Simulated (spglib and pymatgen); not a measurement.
La$_{3}$(GePd)$_{4}$: a form to analyse

Space group Immm (No. 71); a = 4.2506 Å, b = 4.3994 Å, c = 25.1417 Å, α = 90.00°, β = 90.00°, γ = 90.00°

```json
[
 {"atom": "La", "site": "4j", "symmetry": "mm2", "x": "0.0000", "y": "0.5000", "z": "0.1485"},
 {"atom": "La", "site": "2a", "symmetry": "mmm", "x": "0.0000", "y": "0.0000", "z": "0.0000"},
 {"atom": "Ge", "site": "4i", "symmetry": "mm2", "x": "0.0000", "y": "0.0000", "z": "0.4501"},
 {"atom": "Ge", "site": "4j", "symmetry": "mm2", "x": "0.5000", "y": "0.0000", "z": "0.1972"},
 {"atom": "Pd", "site": "4j", "symmetry": "mm2", "x": "0.5000", "y": "0.0000", "z": "0.0973"},
 {"atom": "Pd", "site": "4i", "symmetry": "mm2", "x": "0.0000", "y": "0.0000", "z": "0.2495"}
]
```

Problem. List the strongest reflections for neutron radiation (λ = 1.5401 Å).

Solution. Simulated powder pattern, neutron, λ = 1.5401 Å (kinematic, ideal powder, no thermal factors, coherent scattering alone; the 30 strongest lines at most, above 1 %, up to 2θ = 90°):

```csv
2θ (°),d (Å),I/Imax (%),hkl
30.05,2.970,33,(112)
32.53,2.749,100,(114)
32.60,2.743,66,(107)
36.34,2.470,13,(116)
38.12,2.358,37,(019)
40.98,2.200,56,(020)
42.49,2.125,52,(200)
44.63,2.028,41,(0 1 11)
46.73,1.942,26,(1 1 10)
51.88,1.760,28,(1 0 13)+(208)
53.32,1.716,55,(127)
58.39,1.579,36,(219)
60.51,1.528,58,(220)
63.31,1.467,47,(2 1 11)
66.87,1.398,23,(1 1 16)
68.15,1.374,37,(1 2 13)+(228)
69.34,1.354,28,(134)
71.46,1.319,27,(314)
71.50,1.318,18,(307)
72.75,1.298,13,(039)
74.62,1.270,14,(1 1 18)
75.55,1.257,21,(0 0 20)
77.20,1.234,18,(0 3 11)
78.74,1.214,12,(1 3 10)
80.77,1.188,12,(3 1 10)
84.71,1.143,14,(3 0 13)
85.86,1.131,29,(327)
88.05,1.108,21,(239)
88.88,1.100,18,(040)
89.75,1.091,35,(0 2 20)
```

Structure: Materials Project mp-22729, relaxed with DFT. (spglib and pymatgen; tolerance 0.01 Å.)
